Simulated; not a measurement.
composition Si15As, cell Si60As4, brought to this temperature after a much hotter stage [in the run: it was liquid; mean temperature 2109 K (target 2090 K)]; MD at a mean temperature of 2109 K and a mean pressure of -0.3 GPa, 6.0 ps sampled (in preparation the cell's shape was held), k-points: one point, (1/4, 1/4, 1/4), no spin polarisation or spin-orbit coupling.

Prepared by CHGNet MD, then a few hundred DFT steps. The solute's share, one atom in sixteen, is far above doping levels in devices. On the run's last frame a denser k-mesh moved the forces by 0.092 eV/Å rms, the static pressure by 0.08 GPa and the free energy by 5 meV/atom, which is about how far such values are converged. Warnings of the run: stress scf threshold loose, symmetry auto disabled.

Task: What is the computed As-Si-Si angle; first peak of g(Si-Si); Si-As-Si angle; first peak of g(As-Si) (PBE)?

Result: 
* **As-Si-Si angle**: mean 100°, spread 31°, most frequent near 86°
* **first peak of g(Si-Si)**: 2.46 Å, height 2.1
* **Si-As-Si angle**: mean 99°, spread 32°, most frequent near 100°
* **first peak of g(As-Si)**: 2.51 Å, height 1.9
